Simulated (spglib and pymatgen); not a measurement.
```cif
data_Cs8F20Sb4
_chemical_formula_sum 'Cs8 Sb4 F20'
_space_group_name_H-M_alt 'Cmcm'
_space_group_IT_number 63
_space_group_name_Hall '-C 2c 2'
_cell_length_a 6.63560
_cell_length_b 14.19996
_cell_length_c 7.16008
_cell_angle_alpha 90.000
_cell_angle_beta 90.000
_cell_angle_gamma 90.000
loop_
_space_group_symop_operation_xyz
  'x, y, z'
  '-x, -y, -z'
  '-x, -y, z+1/2'
  'x, y, -z+1/2'
  'x, -y, -z'
  '-x, y, z'
  '-x, y, -z+1/2'
  'x, -y, z+1/2'
  'x+1/2, y+1/2, z'
  '-x+1/2, -y+1/2, -z'
  '-x+1/2, -y+1/2, z+1/2'
  'x+1/2, y+1/2, -z+1/2'
  'x+1/2, -y+1/2, -z'
  '-x+1/2, y+1/2, z'
  '-x+1/2, y+1/2, -z+1/2'
  'x+1/2, -y+1/2, z+1/2'
loop_
_atom_site_label
_atom_site_type_symbol
_atom_site_symmetry_multiplicity
_atom_site_Wyckoff_symbol
_atom_site_fract_x
_atom_site_fract_y
_atom_site_fract_z
_atom_site_occupancy
Cs1 Cs 4 c 0.00000 0.23955 0.75000 1
Cs2 Cs 4 c 0.00000 0.44158 0.25000 1
Sb1 Sb 4 c 0.00000 0.08813 0.25000 1
F1 F 16 h 0.22264 0.11508 0.05152 1
F2 F 4 c 0.00000 0.22675 0.25000 1
```

How many optical modes are there at Γ, of which symmetry, and which show in IR and Raman spectra?

Point group mmm, 16 atoms in the primitive cell, 48 modes. Γ = 7Ag + 7B1g + 3B2g + 7B3g + 3Au + 7B1u + 7B2u + 7B3u. Acoustic: B1u + B2u + B3u. IR active: 6B1u + 6B2u + 6B3u. Raman active: 7Ag + 7B1g + 3B2g + 7B3g. Silent: 3Au. (Labels as in phonopy's character tables, standard setting.)

The structure is the DFT-relaxed one (GGA, GGA+U or r2SCAN) of Materials Project entry mp-1214796. (spglib and pymatgen; tolerance 0.01 Å.)
